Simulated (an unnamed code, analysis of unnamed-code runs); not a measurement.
# LaTeCl(001): segregation of Pb_La

Question: does neutral Pb_La prefer the (001) surface of LaTeCl or the inside, and by how much? The same defect is put at one site in each of several layers from the top towards the middle of one slab. Model: a cell of 48 host atoms with 1 La taken out and 1 Pb put in.

Calculated with the unnamed code; plane-wave PAW DFT, PBEsol; a slab with vacuum, neutral defects.

This is a report of a sequence of runs, with most program output left out.

## 1. The starting structure

The cell holds 48 atoms: 15 La, 16 Te, 16 Cl and 1 Pb. Its edges and angles: a = 9.110 Å, b = 9.110 Å, c = 27.000 Å, α = 90.0°, β = 90.0°, γ = 90.0°. It derives from LaTeCl (space group P4/nmm), repeated 2×2×1. Vacuum lies along c. Nearest the centre at fractional (0.750, 0.500, 0.721): Pb28 at 0.00 Å, Cl36 at 2.99 Å, Cl11 at 2.99 Å, Cl48 at 2.99 Å, Cl35 at 2.99 Å, Te7 at 3.38 Å, Te31 at 3.39 Å, Te19 at 3.39 Å.

As a file:

```xyz
48
Lattice="9.1104 0.0000 0.0000 0.0000 9.1104 0.0000 0.0000 0.0000 27.0000" Properties=species:S:1:pos:R:3
La    4.5608    2.2805    7.5267
La    2.2817    4.5575   11.4000
La    4.5581    2.2786   15.6019
La    2.2782    4.5582   19.4768
Te    4.5597    2.2783   12.3668
Te    2.2815    4.5526    6.4678
Te    4.5562    2.2849   20.5331
Te    2.2809    4.5575   14.6340
Cl    4.5591    4.5565    9.4581
Cl    2.2831    2.2780    9.4591
Cl    4.5562    4.5572   17.5424
Cl    2.2787    2.2807   17.5460
La    4.5600    6.8332    7.5240
La    2.2820    9.1116   11.3999
La    4.5564    6.8350   15.6028
La    2.2757    9.1132   19.4775
Te    4.5579    6.8352   12.3687
Te    2.2803    9.1121    6.4690
Te    4.5526    6.8348   20.5339
Te    2.2792    9.1128   14.6353
Cl    4.5596    9.1106    9.4572
Cl    2.2820    6.8336    9.4558
Cl    4.5563    9.1132   17.5461
Cl    2.2782    6.8350   17.5443
La    9.1192    2.2745    7.5261
La    6.8383    4.5553   11.3992
La    9.1134    2.2805   15.6028
Pb    6.8320    4.5567   19.4762
Te    9.1147    2.2798   12.3680
Te    6.8368    4.5551    6.4683
Te    9.1086    2.2828   20.5341
Te    6.8363    4.5554   14.6338
Cl    9.1165    4.5550    9.4563
Cl    6.8382    2.2782    9.4586
Cl    9.1114    4.5579   17.5445
Cl    6.8347    2.2799   17.5437
La    9.1151    6.8329    7.5251
La    6.8365    9.1114   11.4016
La    9.1124    6.8340   15.6022
La    6.8344    9.1134   19.4772
Te    9.1140    6.8326   12.3674
Te    6.8368    9.1096    6.4677
Te    9.1116    6.8393   20.5335
Te    6.8349    9.1136   14.6354
Cl    9.1155    9.1102    9.4581
Cl    6.8374    6.8334    9.4582
Cl    9.1118    9.1135   17.5450
Cl    6.8344    6.8351   17.5436
```

The cell's shortest repeat is 9.1 Å.

## 2. The clean slab

The slab is cut stoichiometric, symmetric and without a dipole, at the in-plane lattice of the database's bulk structure, and all its atoms relax. Miller indices refer to pymatgen's conventional standard cell, whose axes can be ordered otherwise than in the space-group symbol.

Contents of slab/input.yaml:

```yaml
crystal:
  lattice:
    - [4.55521, 0.0, 0.0]
    - [0.0, 4.55521, 0.0]
    - [0.0, 0.0, 27.0]
  atoms:
    - { symbol: La, position: [1.0, 0.5, 0.2716904] }
    - { symbol: La, position: [0.5, 1.0, 0.4201572] }
    - { symbol: La, position: [1.0, 0.5, 0.5798428] }
    - { symbol: La, position: [0.5, 1.0, 0.7283096] }
    - { symbol: Te, position: [1.0, 0.5, 0.4574536] }
    - { symbol: Te, position: [0.5, 1.0, 0.234394] }
    - { symbol: Te, position: [1.0, 0.5, 0.765606] }
    - { symbol: Te, position: [0.5, 1.0, 0.5425464] }
    - { symbol: Cl, position: [1.0, 1.0, 0.3459238] }
    - { symbol: Cl, position: [0.5, 0.5, 0.3459238] }
    - { symbol: Cl, position: [1.0, 1.0, 0.6540762] }
    - { symbol: Cl, position: [0.5, 0.5, 0.6540762] }
basis:
  ecutwfc: 420
  xc_grid: 2
hamiltonian:
  xc: pbesol
kpoints:
  mp_grid: { grid: [4, 4, 1] }
scf:
  occupations: { method: fermi_dirac, width: 0.01 }
  max_iter: 80
relax:
  f_tol: 0.01
  max_steps: 100
  random_displacement: { amplitude: 0.03, seed: 7272 }
output:
  forces: true
  eigenvalues: true
```

Run with:

```console
$ dft run input.yaml --threads 4 --pin off --max-ram 18841MiB --backend cpu --events-out ev --progress --plain --runs-dir out
```

The job ended after 58 s (4 threads of Arm Neoverse V2, shared host; peak memory 1.4 GiB; 3.8 min of CPU time).

Step by step:

```tsv
step	energy less that of the first step (eV)	largest force component (eV/Å)
1	0.0000	0.4123
2	-0.0657	0.3874
3	-0.0887	0.0801
4	-0.0909	0.0078
5	-0.0909	0.0078
```

The atoms that moved most (Å, from the sites as typed, ahead of the random displacement, the mean shift of all atoms taken out):

```tsv
atom	dx	dy	dz	length
La1	0.001	0.001	0.192	0.192
La4	-0.001	-0.001	-0.191	0.191
Te6	0.000	0.000	0.142	0.142
Te7	0.000	0.000	-0.141	0.141
Cl10	0.000	0.000	0.118	0.118
Cl11	0.000	0.000	-0.118	0.118
Cl9	0.000	0.001	0.118	0.118
Cl12	0.000	-0.001	-0.118	0.118
```

With the common shift taken out, atoms move by up to 0.19 Å from the bulk-cut sites, and by up to 0.19 Å along the normal.

On a dense mesh the slab's energy differs by 1 meV an atom, so the sampling is kept; the layers are compared at one sampling, where most of this error should cancel, which was not tested.

## 3. Does the supercell reconstruct?

The clean supercell is relaxed from displaced atoms, since a reconstruction that only the larger cell allows would otherwise be counted to the defect.

Contents of pristine.relax/input.yaml:

```yaml
crystal:
  lattice:
    - [9.11042, 0.0, 0.0]
    - [0.0, 9.11042, 0.0]
    - [0.0, 0.0, 27.0]
  atoms:
    - { symbol: La, position: [0.50042177, 0.25031476, 0.27883453] }
    - { symbol: La, position: [0.25031654, 0.50024965, 0.42219943] }
    - { symbol: La, position: [0.50032483, 0.25010046, 0.5778523] }
    - { symbol: La, position: [0.25019144, 0.50002742, 0.72127137] }
[... 38 atom lines left out ...]
    - { symbol: Te, position: [1.00027997, 0.7502188, 0.76043127] }
    - { symbol: Te, position: [0.75043749, 1.00007302, 0.54202453] }
    - { symbol: Cl, position: [1.0003209, 1.00023837, 0.35032104] }
    - { symbol: Cl, position: [0.7503206, 0.75020752, 0.35032902] }
    - { symbol: Cl, position: [1.00029382, 1.00014629, 0.64975485] }
    - { symbol: Cl, position: [0.75029523, 0.75010179, 0.64976243] }
basis:
  ecutwfc: 420
  xc_grid: 2
hamiltonian:
  xc: pbesol
kpoints:
  mp_grid: { grid: [2, 2, 1] }
scf:
  occupations: { method: fermi_dirac, width: 0.01 }
  max_iter: 80
output:
  forces: true
relax:
  f_tol: 0.015
  max_steps: 80
  random_displacement: { amplitude: 0.05, seed: 7281 }
```

The job ended after 4.4 min (4 threads; peak memory 13 GiB; 16 min of CPU time).

Atoms end at most 0.01 Å from the small cell's positions, so the small cell's structure is at least a local minimum.

## 4. The defect, layer by layer

Each layer's defect is relaxed from random displacements. Layer 1 is shown in full.

Contents of layer1_M1.relax/input.yaml:

```yaml
crystal:
  lattice:
    - [9.11042, 0.0, 0.0]
    - [0.0, 9.11042, 0.0]
    - [0.0, 0.0, 27.0]
  atoms:
    - { symbol: La, position: [0.50061215, 0.25031909, 0.27876678] }
    - { symbol: La, position: [0.25044718, 0.50024888, 0.42222114] }
    - { symbol: La, position: [0.50031366, 0.25010708, 0.57784935] }
    - { symbol: La, position: [0.25007012, 0.50032939, 0.72136298] }
    - { symbol: Te, position: [0.50049302, 0.25007857, 0.45802796] }
    - { symbol: Te, position: [0.25042316, 0.4997144, 0.23954919] }
    - { symbol: Te, position: [0.50010484, 0.25080432, 0.76048334] }
    - { symbol: Te, position: [0.25036534, 0.50024861, 0.54199875] }
[... 36 atom lines left out ...]
    - { symbol: Cl, position: [1.00056303, 0.99997077, 0.35030045] }
    - { symbol: Cl, position: [0.75050334, 0.75006534, 0.3503048] }
    - { symbol: Cl, position: [1.00015126, 1.00033576, 0.64981493] }
    - { symbol: Cl, position: [0.75017113, 0.7502464, 0.64976477] }
basis:
  ecutwfc: 420
  xc_grid: 2
hamiltonian:
  xc: pbesol
kpoints:
  mp_grid: { grid: [2, 2, 1] }
magnetization:
  spin_polarized: true
  initial_magnetization: 1
  spin_locking: { lock_magnetization: hard }
scf:
  occupations: { method: fermi_dirac, width: 0.01 }
  max_iter: 80
output:
  forces: true
relax:
  f_tol: 0.03
  max_steps: 90
  random_displacement: { amplitude: 0.05, seed: 7273 }
```

It took 37 min on 4 threads; peak memory 14 GiB; 2.4 h of CPU time.

Relaxation path:

```tsv
step	energy less that of the first step (eV)	largest force component (eV/Å)
1	0.0000	0.6858
2	-0.3045	0.5065
3	-0.4452	0.1487
4	-0.4703	0.0357
5	-0.4734	0.0295
6	-0.4759	0.0256
7	-0.4783	0.0309
8	-0.4808	0.0317
9	-0.4820	0.0562
10	-0.4852	0.0480
11	-0.4917	0.0185
12	-0.4917	0.0185
13	-0.4909	0.0422
14	-0.4922	0.0222
```

Relaxation step 13 was tried and not accepted.

The atoms that moved most (Å, from the sites as typed, ahead of the random displacement, the mean shift of all atoms taken out):

```tsv
atom	dx	dy	dz	length
Pb28	-0.003	-0.422	0.337	0.540
Te19	-0.120	0.074	-0.010	0.141
Te43	0.120	0.069	-0.011	0.139
Te31	0.036	-0.098	0.081	0.132
Te7	-0.026	-0.092	0.078	0.123
La40	-0.003	-0.087	-0.019	0.090
La4	0.002	0.054	-0.046	0.071
Cl24	0.000	0.020	-0.055	0.059
```

Neighbours of Pb28 at the end:

```tsv
atom	distance (Å)
Cl36	2.978
Te7	3.113
Te31	3.132
Cl11	3.283
Cl35	3.290
Cl48	3.561
Te19	3.734
Te43	3.738
```

All relaxations:

```tsv
layer	depth (Å)	moment (μB)	outcome	structures computed	largest displacement from the input (Å)	time
1	1.06	1	converged	14	0.54	37 min
2	4.93	1	converged	6	0.33	22 min
```

The relaxation ends 10 meV an atom lower than the displaced start, with a largest force component of 0.022 eV/Å.

## 5. Energies and states

Single points on the relaxed structures give the energies, all at one sampling, and show where the defect's states lie.

Contents of layer1_M1.point.pbesol/input.yaml:

```yaml
crystal:
  lattice:
    - [9.11042, 0.0, 0.0]
    - [0.0, 9.11042, 0.0]
    - [0.0, 0.0, 27.0]
  atoms:
    - { symbol: La, position: [0.50108281, 0.25172911, 0.27848259] }
    - { symbol: La, position: [0.25094527, 0.50171468, 0.42147694] }
[... 4 atom lines left out ...]
    - { symbol: Te, position: [0.49781782, 0.24056991, 0.76344334] }
[... 3 atom lines left out ...]
    - { symbol: Cl, position: [0.49719735, 0.50048897, 0.64874318] }
[... 16 atom lines left out ...]
    - { symbol: Pb, position: [0.75012639, 0.45373743, 0.73388936] }
[... 6 atom lines left out ...]
    - { symbol: Cl, position: [1.00412923, 0.50040163, 0.64872045] }
    - { symbol: Cl, position: [0.75070796, 0.24563384, 0.64884313] }
[... 11 atom lines left out ...]
    - { symbol: Cl, position: [0.75061929, 0.75240635, 0.64881227] }
basis:
  ecutwfc: 420
  xc_grid: 2
hamiltonian:
  xc: pbesol
kpoints:
  mp_grid: { grid: [2, 2, 1] }
magnetization:
  spin_polarized: true
  initial_magnetization: 1
  spin_locking: { lock_magnetization: hard }
scf:
  occupations: { method: fermi_dirac, width: 0.01 }
  max_iter: 80
output:
  forces: true
  eigenvalues: true
  eigenstates: { localisation: true }
  populations: true
  write_density: true
  write_potential: true
  volumetric_format: npy
checkpoint:
  write: "../layer1_M1.point.pbesol.run"
  compress: false
  write_wavefunctions: false
  write_every: 100000
```

Wall time 5.7 min (4 threads); peak memory 14 GiB.

From eigenstates.tsv, first k-point; energies on the run's zero. The participation number counts the atoms that a state is spread over, of 48; bands count from 0.

```tsv
spin	band	energy (eV)	occupation	participation	largest share on	share
down	266	3.066	1.00	5.1	Te6	0.31
down	267	3.066	1.00	5.2	Te30	0.30
down	268	3.201	1.00	4.9	Te7	0.38
down	269	3.213	1.00	7.1	Te31	0.33
down	270	3.252	1.00	12.8	Te19	0.18
down	271	3.341	0.83	3.7	Te43	0.38
down	272	3.442	0.00	13.4	Te20	0.10
down	273	3.445	0.00	14.0	Te44	0.10
down	274	4.227	0.00	21.9	La14	0.08
down	275	4.648	0.00	22.3	La3	0.07
down	276	4.946	0.00	18.3	La37	0.09
up	268	3.137	1.00	5.7	Te43	0.27
up	269	3.153	1.00	5.4	Te19	0.32
up	270	3.175	1.00	5.8	Te43	0.26
up	271	3.216	1.00	22.8	Te20	0.08
up	272	3.402	1.00	13.5	Te20	0.10
up	273	3.404	1.00	13.7	Te20	0.10
up	274	4.223	0.00	21.9	La14	0.08
up	275	4.644	0.00	22.4	La3	0.07
up	276	4.943	0.00	18.2	La37	0.09
up	277	5.093	0.00	4.7	La37	0.24
up	278	5.094	0.00	4.7	La37	0.24
```

Löwdin populations of the atoms near the centre, and their excess over far atoms of the same element, which can also hold differences between inequivalent host sites (the log counts sites from 0):

```tsv
atom	distance from the centre (Å)	electrons	excess
Pb28	0.54	13.513	-
Cl48	3.02	7.193	0.025
Cl11	3.02	7.199	0.031
Cl35	3.03	7.200	0.032
Cl36	3.03	7.194	0.026
Te7	3.49	16.346	0.051
Te31	3.51	16.349	0.053
Te19	3.52	16.321	0.026
```

The largest moments in the atoms' spheres: Te43 0.12, Te19 0.12, Te20 0.04, Te44 0.04, Te8 0.04, Te31 0.04 μB.

Spin density in the ca plane at fractional y = 0.500, through the centre, with atoms of La and Te and Cl and Pb within 0.45 Å of it.

Ten even steps from '0' (-0.71 × 1e-3 e/Å³) to '9' (6.20 × 1e-3 e/Å³), each cell a mean:
```
00000000111111111123111111100001111111111111
00000001123221111122110000000001111111111111
11000012367632110111111110000001111111111111
32100012589742111111122221100011111111111111
46200002344431111111233332111111111111111111
58300001123210001111233211211111111111111111
57200001223211101111233322211111111111111111
44200012567642111111123332111111111111111111
11100012479742110111111111000001111111111111
00000011244421111111111000000001111111111111
00000001111111111122110111100001111111111111
00000000000000111112101111110001111111111111
00000000111111111122101111100001111111111111
00000001233321111122100111100001111111111111
11000012478642111111110000000001111111111111
32100012699852110111122000000000111111111111
45200002344431110000144121000000111111111111
57200000123200000000013220000000111111111111
56200001233211000000134221000000111111111111
44200012577742110111133011000000111111111111
11100012589742110111111000000001111111111111
00000011345431111111110001000001111111111111
00000001112111111122101111100001111111111111
00000000000000112112101111110001111111111111
```
Columns run along c (16.0 Å, from fractional 0.41 to 1.00 of the cell), rows up along a (9.1 Å). Atoms in or near the plane, at fractional coordinates: La at (0.42, 0.25), La at (0.72, 0.25), Te at (0.54, 0.25), Cl at (0.65, 0.50), La at (0.42, 0.75), Pb at (0.73, 0.75), Te at (0.54, 0.75), Cl at (0.65, 0.00).

Valence density in the ca plane at fractional y = 0.500, through the centre, with atoms of La and Te and Cl and Pb within 0.45 Å of it. It is the smooth field of the valence electrons, not physical close to the nuclei.

Values in e/Å³, 13 rows by 16 columns, each cell a mean:
```
 0  0  0  0  0  0  1  1  0  0  0  0  0  0  0  0
 1  0  0  0  0  0  0  0  0  0  0  0  0  0  0  0
 2  1  0  6  2  0  0  0  2  2  0  0  0  0  0  0
 2  1  0  8  2  0  0  0  3  2  0  0  0  0  0  0
 1  0  0  1  0  0  0  0  0  0  0  0  0  0  0  0
 0  0  0  0  0  0  1  1  0  0  0  0  0  0  0  0
 0  0  0  0  0  1  1  1  0  0  0  0  0  0  0  0
 0  0  0  0  0  0  1  0  0  0  0  0  0  0  0  0
 1  0  0  2  1  0  0  0  1  0  0  0  0  0  0  0
 2  1  1 10  2  0  0  1  2  1  0  0  0  0  0  0
 1  0  0  3  1  0  0  0  1  1  0  0  0  0  0  0
 0  0  0  0  0  0  1  0  0  0  0  0  0  0  0  0
 0  0  0  0  0  0  1  1  0  0  0  0  0  0  0  0
```
Columns run along c (16.0 Å, from fractional 0.41 to 1.00 of the cell), rows up along a (9.1 Å). Atoms in or near the plane, at fractional coordinates: La at (0.42, 0.25), La at (0.72, 0.25), Te at (0.54, 0.25), Cl at (0.65, 0.50), La at (0.42, 0.75), Pb at (0.73, 0.75), Te at (0.54, 0.75), Cl at (0.65, 0.00).

Electrostatic potential energy in the ca plane at fractional y = 0.500, through the centre, with atoms of La and Te and Cl and Pb within 0.45 Å of it. With pseudopotentials it is smooth inside the atoms' cores, unlike the true potential.

Values in eV, 13 rows by 16 columns, each cell a mean:
```
  4   6   8   7   7   2 -30  -4   7   7   8   9   9   9   9   9
-11   1   5  -4   2   7   4   5  -1   0   7   9   9   9   9   9
-35 -14  -2   1  -5   7   8   3 -30 -24   5   8   9   9   9   9
-32 -17  -3   5  -4   7   8   3 -32 -27   4   8   9   9   9   9
-19  -2   4  -7   0   7   6   5  -7  -4   6   8   9   9   9   9
  3   6   8   6   6   4 -23  -1   6   7   8   9   9   9   9   9
  6   7   8   8   7  -1 -41 -11   7   8   9   9   9   9   9   9
  0   5   7   5   6   5 -14  -1   0   4   8   9   9   9   9   9
-30  -6   2  -7  -3   7   6  -6 -30  -8   6   8   9   9   9   9
-28 -18  -4   8  -3   7   6 -18 -28 -21   5   8   9   9   9   9
-35  -9   0  -5  -5   7   6  -9 -35 -12   6   8   9   9   9   9
 -3   3   7   2   5   6  -6   0  -3   3   7   9   9   9   9   9
  6   7   8   7   7   0 -39 -10   6   7   8   9   9   9   9   9
```
Columns run along c (16.0 Å, from fractional 0.41 to 1.00 of the cell; values clipped at the 3rd and 97th percentile), rows up along a (9.1 Å). Atoms in or near the plane, at fractional coordinates: La at (0.42, 0.25), La at (0.72, 0.25), Te at (0.54, 0.25), Cl at (0.65, 0.50), La at (0.42, 0.75), Pb at (0.73, 0.75), Te at (0.54, 0.75), Cl at (0.65, 0.00).

Against the clean slab and La (dhcp) and Pb (fcc):

```tsv
layer	depth (Å)	total moment (μB)	formation energy (eV)	against the deepest layer (eV)
1	1.06	1	4.34	-0.05
2	4.93	1	4.38	0.00
```

## 6. Outcome

| Property | Result |
| --- | --- |
| highest less deepest of the layers obtained (PBEsol) | -0.05 eV |
| layer of the lowest energy (PBEsol) | 1 |

Under PBEsol Pb_La is 0.05 eV lower in layer 1 than in layer 2, 4.9 Å down, so the two sites are alike within the accuracy here. The clean slab's gap at this sampling is 0.80 eV. Limits: neutral states alone; one site a layer, which need not be the same crystallographic site in every layer, at most four layers; one defect on one side of the slab, 9.1 Å from its images and with no dipole correction; the deepest layer of so thin a slab is not yet bulk, and the thickness was not varied; the in-plane lattice is the database's, not relaxed here; no adsorbates, no temperature.

[Logs are printed without paths, hosts, clocks, repeated set-up lines and the standing remarks that a program may print on its own settings, such as how far it seeks lower states.]

[Hosts, paths, dates, database ids (printed as entryN), source tags and the programs' standing remarks are cut or masked in the printed files.]

[Maps of the electrostatic potential energy from the unnamed code leave out the sawtooth potential of an applied field or a dipole correction, so their vacuum need not be flat.]
